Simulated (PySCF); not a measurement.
Gas-phase reaction: 2 InF₃ + 3 H₂ ⇌ 2 InH₃ + 6 F

Computed with PySCF and rigid-rotor harmonic-oscillator thermochemistry at 1 bar. † marks an energy on the PBE0/def2-TZVP geometry and frequencies. CCSD(T) freezes the core. Open shells (unrestricted): F (multiplicity 2); the rest are closed-shell singlets. Spin-orbit splitting is ignored; it lowers the true energy and changes the entropy of F. In: scalar-relativistic def2 core potential, no spin-orbit coupling. InH₃: computed as isolated molecules; such fragments, hydroxides, amides, oligomers or adducts are transient or little studied in the gas. CCSD(T) isn't extrapolated to the basis-set limit.

CCSD(T)/def2-SVP† gives ΔH°(298 K) = 2130 kJ.

Task: What do LDA/def2-TZVP†, PBE0/def2-QZVP†, BLYP/def2-TZVP† give?

Result: LDA/def2-TZVP†: 2721 kJ; PBE0/def2-QZVP†: 2256 kJ; BLYP/def2-TZVP†: 2382 kJ. For scale, ΔH°(298 K) is 2130 kJ at this level, 2292 kJ at ωB97M-V/def2-TZVP†, and runs from 1500 to 2721 kJ over the 18 levels computed.
